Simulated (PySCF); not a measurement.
Gas-phase reaction: 2 Si + 2 F + 3 Cl2 ⇌ 2 SiCl3F

Energies from PySCF, thermal terms from the rigid-rotor harmonic-oscillator model, ideal gas at 1 bar. † marks an energy on the PBE0/def2-TZVP geometry and frequencies; other levels use their own. CCSD(T) freezes the core. 6-31G* has spherical d functions here. Open shells (unrestricted): Si (multiplicity 3), F (multiplicity 2); the rest are closed-shell singlets. Spin-orbit splitting is ignored; it lowers the true energy and changes the entropy of Si, F. B3LYP is the form with VWN-RPA correlation. CCSD(T) isn't extrapolated to the basis-set limit.

CCSD(T)/def2-SVP† gives ΔH°(298 K) = -2678 kJ.

### Question
What do HF/6-31G*, B3LYP/6-31G*, B3LYP/def2-TZVP† give?

### Answer
HF/6-31G*: -2380 kJ; B3LYP/6-31G*: -2720 kJ; B3LYP/def2-TZVP†: -2738 kJ. For scale, ΔH°(298 K) is -2678 kJ at this level, -2861 kJ at ωB97M-V/def2-TZVP†, and runs from -3095 to -2380 kJ over the 20 levels computed.
